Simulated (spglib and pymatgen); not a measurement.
Space group C2/c (No. 15); a = 11.6059 Å, b = 8.1977 Å, c = 9.8413 Å, α = γ = 90.00°, β = 118.51°

```tsv
atom	site	symmetry	x	y	z
Ni	4e	2	0.0000	0.5576	0.2500
Ni	4c	-1	0.2500	0.2500	0.0000
P	8f	1	0.0099	0.2396	0.4765
P	8f	1	0.1979	0.0082	0.6977
O	8f	1	0.0332	0.3834	0.4055
O	8f	1	0.4514	0.2428	0.0839
O	8f	1	0.3006	0.0841	0.1771
O	8f	1	0.0769	0.1103	0.1537
O	8f	1	0.1449	0.1440	0.5659
O	8f	1	0.2646	0.4229	0.1496
```

**Question.** List the strongest reflections for Co Kα radiation (λ = 1.79026 Å).

**Answer.** Simulated powder pattern, Co Kα, λ = 1.79026 Å (kinematic, ideal powder, no thermal factors, no anomalous dispersion; the 30 strongest lines at most, above 1 %, up to 2θ = 90°):

```tsv
2θ (°)	I/Imax (%)	hkl
16.11	9.4	(110)
16.93	60	(-1 1 1)
22.78	12	(111)
24.53	40	(-1 1 2)
29.76	19	(-3 1 1)
31.10	8.3	(-2 2 1)
31.15	24	(-3 1 2)
33.12	29	(310)
35.02	100	(022)
36.80	26	(-3 1 3)
41.11	27	(400)
43.01	5.2	(131)
44.62	7.6	(023)
44.67	21	(-4 2 2)
46.58	7.2	(-1 1 4)
48.98	11	(-5 1 1)
51.01	23	(-1 3 3)
62.13	4.7	(-5 3 3)
64.30	9.9	(422)
67.40	7.3	(-1 5 1)
67.77	7.0	(-7 1 2)+(-3 1 6)
68.16	4.8	(440)
68.21	8.6	(-3 3 5)
72.14	7.9	(-4 4 4)
72.36	4.8	(-4 2 6)
72.94	4.8	(-1 1 6)
73.02	4.7	(531)
74.00	4.9	(044)
81.52	6.4	(442)+(135)
84.16	6.9	(-7 3 5)
```

Coordinates from mp-19135 of the Materials Project (computed, not measured). Worked out with spglib and pymatgen to 0.01 Å.
